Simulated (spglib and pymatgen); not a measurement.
```
CELL_PARAMETERS angstrom
      5.25171    -7.64212     0.00000
      5.25171     7.64212     0.00000
     -4.05777     0.00000     6.34518
ATOMIC_POSITIONS crystal
  Ba 0.63469 0.36531 0.25000
  Ba 0.36531 0.63469 0.75000
  La 0.00042 0.99958 0.75000
  La 0.99958 0.00042 0.25000
  I  0.63985 0.76593 0.27874
  I  0.36015 0.23407 0.72126
  I  0.23407 0.36015 0.22126
  I  0.76593 0.63985 0.77874
  I  0.70999 0.05883 0.91481
  I  0.29001 0.94117 0.08519
  I  0.94117 0.29001 0.58519
  I  0.05883 0.70999 0.41481
```

### Question
Compute the reciprocal basis b1, b2, b3 (a_i·b_j = 2π δ_ij).

### Answer
rows in 1/Å:
```
 0.5982  -0.4111   0.3826
 0.5982   0.4111   0.3826
 0.0000   0.0000   0.9902
```

Zone volume 0.4870 Å⁻³.

### Question
Reduce the Γ-centred 6×6×8 Monkhorst–Pack mesh by symmetry and time reversal: how many points are left?

### Answer
89 of 288.

The structure is the DFT-relaxed one (GGA, GGA+U or r2SCAN) of Materials Project entry mp-30111. Worked out with spglib and pymatgen to 0.01 Å.
